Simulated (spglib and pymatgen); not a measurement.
An unreduced description of a crystal follows.

```cif
data_BaPdSi3
_chemical_formula_sum 'Ba1 Pd1 Si3'
_space_group_name_H-M_alt 'P 1'
_space_group_IT_number 1
_cell_length_a 6.00188
_cell_length_b 10.23901
_cell_length_c 8.67618
_cell_angle_alpha 126.162
_cell_angle_beta 28.331
_cell_angle_gamma 148.538
loop_
_space_group_symop_operation_xyz
  'x, y, z'
loop_
_atom_site_label
_atom_site_type_symbol
_atom_site_fract_x
_atom_site_fract_y
_atom_site_fract_z
_atom_site_occupancy
Ba1 Ba 0.84608 0.94640 0.88972 1
Pd1 Pd 0.84608 0.59320 0.88972 1
Si1 Si 0.34608 0.70010 0.38972 1
Si2 Si 0.84608 0.33154 0.88972 1
Si3 Si 0.34608 0.20010 0.38972 1
```

Q: Find the space group, the conventional cell and the occupied Wyckoff positions.

A: Tetragonal, point group 4mm, Pearson symbol tI10; the primitive cell holds 5 atoms. Sites, in one of the equivalent choices of origin:

Space group I4mm (No. 107); a = b = 4.430 Å, c = 10.239 Å, α = β = γ = 90.00°

```
atom  site  symmetry       x       y       z
----  ----  --------  ------  ------  ------
Ba      2a       4mm  0.0000  0.0000  0.6155
Si      2a       4mm  0.0000  0.0000  0.0006
Si      4b      2mm.  0.0000  0.5000  0.3692
Pd      2a       4mm  0.0000  0.0000  0.2623
```

Coordinates from mp-1070137 of the Materials Project (computed, not measured). (spglib and pymatgen; tolerance 0.01 Å.)
